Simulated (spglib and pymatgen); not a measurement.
Here is the system:

```cif
data_Fe2La2Si2
_chemical_formula_sum 'La2 Fe2 Si2'
_space_group_name_H-M_alt 'P 1'
_space_group_IT_number 1
_cell_length_a 4.14043
_cell_length_b 4.14043
_cell_length_c 7.30625
_cell_angle_alpha 90.000
_cell_angle_beta 90.000
_cell_angle_gamma 90.000
loop_
_space_group_symop_operation_xyz
  'x, y, z'
loop_
_atom_site_label
_atom_site_type_symbol
_atom_site_fract_x
_atom_site_fract_y
_atom_site_fract_z
_atom_site_occupancy
La1 La 0.50000 0.00000 0.68813 1
La2 La 0.00000 0.50000 0.31187 1
Fe1 Fe 0.00000 0.00000 0.00000 1
Fe2 Fe 0.50000 0.50000 0.00000 1
Si1 Si 0.50000 0.00000 0.16567 1
Si2 Si 0.00000 0.50000 0.83433 1
```

Reduce this cell to its standard setting and name the space group.

Tetragonal, point group 4/mmm, Pearson symbol tP6; the primitive cell holds 6 atoms. Sites, in one of the equivalent choices of origin:

Space group P4/nmm, origin choice 1 (No. 129); a = b = 4.140 Å, c = 7.306 Å, α = β = γ = 90.00°

```
atom  site  symmetry       x       y       z
----  ----  --------  ------  ------  ------
La      2c       4mm  0.0000  0.5000  0.3119
Fe      2a      -4m2  0.0000  0.0000  0.0000
Si      2c       4mm  0.5000  0.0000  0.1657
```

Coordinates from mp-505332 of the Materials Project (computed, not measured). Worked out with spglib and pymatgen to 0.01 Å.
